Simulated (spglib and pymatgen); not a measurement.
Simulated powder pattern, Cu Kα, λ = 1.54184 Å (kinematic, ideal powder, no thermal factors, no anomalous dispersion; the 14 strongest lines at most, above 1 %, up to 2θ = 90°):

| 2θ (°) | I/Imax (%) |
|---|---|
| 10.87 | 32 |
| 11.10 | 50 |
| 19.16 | 52 |
| 29.30 | 100 |
| 33.03 | 65 |
| 33.75 | 18 |
| 35.19 | 73 |
| 35.42 | 56 |
| 37.30 | 31 |
| 49.55 | 26 |
| 58.56 | 38 |
| 60.24 | 45 |
| 61.23 | 22 |
| 66.28 | 27 |

Question: Pick the candidate that matches the pattern.
A) NaTi2BiO6, C2/m (No. 12), a = 10.7956 Å, b = 5.4926 Å, c = 5.6375 Å, α = γ = 90.00°, β = 112.09°
B) NaTi2Ga5O12, Pbam (No. 55), a = 9.4636 Å, b = 15.9364 Å, c = 3.0274 Å, α = β = γ = 90.00°
C) NaTi2(PO4)3, R-3c, hexagonal axes (No. 167), a = b = 8.6168 Å, c = 22.0215 Å, α = β = 90.00°, γ = 120.00°
D) NaTi2BiO6, Cmm2 (No. 35), a = 7.7018 Å, b = 7.7889 Å, c = 4.2308 Å, α = β = γ = 90.00°

Answer: B, NaTi2Ga5O12, Pbam (No. 55), a = 9.4636 Å, b = 15.9364 Å, c = 3.0274 Å, α = β = γ = 90.00°

Other candidates: NaTi2BiO6, DFT-relaxed, Materials Project mp-1220903; NaTi2(PO4)3, DFT-relaxed, Materials Project mp-6761; NaTi2BiO6, DFT-relaxed, Materials Project mp-1094149.

Structure: Materials Project mp-554441, relaxed with DFT. Worked out with spglib and pymatgen to 0.01 Å.
